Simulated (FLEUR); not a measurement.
Input and output of a self-consistent single point for SiO2 (P4_2/mnm, 6 atoms in the cell) (FLEUR).

Method: PBEsol, all-electron FLAPW (FLEUR), scalar-relativistic valence.

```
CELL_PARAMETERS angstrom
      4.29286     0.00000     0.00000
      0.00000     4.29286     0.00000
      0.00000     0.00000     2.73147
ATOMIC_POSITIONS crystal
  Si 0.50000 0.50000 0.50000
  Si 0.00000 0.00000 0.00000
  O  0.69316 0.69316 0.00000
  O  0.30684 0.30684 0.00000
  O  0.80684 0.19316 0.50000
  O  0.19316 0.80684 0.50000
```

Reference input (self-consistent single point, DFT, PBE, all-electron FLAPW (FLEUR), scalar-relativistic valence): Kmax = 4.1 1/bohr; GmaxXC = 12.3 1/bohr; xcFunctional = pbe; jspins = 1; l_soc = F; mode = hist; fermiSmearingEnergy = 0.0001 Htr; mesh (inpgen div1-3) = 8 8 12; inpgen gamma flag = true; Gmax = 12.3 1/bohr; numbands = 0; maxIterBroyd = 99. This run's input differs from it in these lines:

```diff
@@ -18,2 +18,3 @@
 &comp jspins=1 /
+&exco xctyp='PBEs' /
 &kpt div1=8 div2=8 div3=12 gamma=t /
@@ -30,3 +31,3 @@
       <coreElectrons ctail="T" frcor="F" kcrel="0" coretail_lmax="0"/>
-      <xcFunctional name="pbe" relativisticCorrections="F"/>
+      <xcFunctional name="PBEs" relativisticCorrections="F"/>
       <magnetism jspins="1"/>
```

Log, with long lists cut:

```
 Iteration:     1   Distance:      24.92001940 me/bohr^3
 Iteration:     2   Distance:      22.10751834 me/bohr^3
 Iteration:     3   Distance:       9.52324374 me/bohr^3
 Iteration:     4   Distance:       3.70251791 me/bohr^3
 Iteration:     5   Distance:       0.85074307 me/bohr^3
   [... 6 lines left out ...]
 Iteration:    12   Distance:       0.00018604 me/bohr^3
 Iteration:    13   Distance:       0.00003266 me/bohr^3
 Iteration:    14   Distance:       0.00002605 me/bohr^3
 Iteration:    15   Distance:       0.00000365 me/bohr^3
 Reset of history
 Run finished successfully
 Stop message:
   Structural relaxation: new displacements generated

[file out, last iteration]
             iter=     16
[...]
          total density-effective poten   -1.3401965958E+03
          total charge density-energy d   -7.4096452378E+01
 Updated energy parameters for spin:           1
[...]
 fermi energy and band-weighting factors:
    0.832744

[...]
FERMIE:
          first approx. to ef    (T=0)  :   0.291420 htr   (energy of the highest occ. eigenvalue)
          number of occ. states  (T=0)  :       1680
          first approx. to seigv (T=0)  :  -0.389811 htr
          sum of weights of occ. states :  16.000000
          sum of semicore charge        :   0.000000 e
FERHIS:  Fermi-Energy by histogram:
          bandgap                     :   0.156800 htr
   [... lines left out ...]
          charge neutrality (T=0)     :   0.000000    (zero if the highest occ. eigenvalue is "entirely" occupied)
 Direct bandgap for spin            1 :   0.15679975537591018       Htr
 ---->    free energy=                      -879.3092011673 htr
   [... lines left out ...]
      extrapolation for T->0
 ---->    total electron energy=            -879.3092011673 htr
 ***** TOTAL FORCES ON ATOMS *****
 TOTAL FORCE FOR ATOM TYPE=  1  X=  4.056   Y=  4.056   Z=  2.581
                       FX_TOT= 0.000000 FY_TOT= 0.000000 FZ_TOT= 0.000000
 TOTAL FORCE FOR ATOM TYPE=  2  X= -2.489   Y= -2.489   Z=  0.000
                       FX_TOT=-0.005734 FY_TOT=-0.005734 FZ_TOT= 0.000000
```

The run converged in 15 iterations. FLEUR gives forces in its relaxation mode, with a further iteration, so its stop message speaks of a relaxation. Against the reference run the gap on the mesh goes from 4.315 to 4.267 eV.

The starting cell comes from a database of computed structures (which also holds hypothetical and non-ambient phases and stackings), without a prior relaxation at this level. Its lattice was rescaled by a random factor within 2.5 % of one. Values depend on the basis (sphere radii, cutoffs, local orbitals), which need not be converged.

Cost on one core of a shared machine: roughly 2 min.
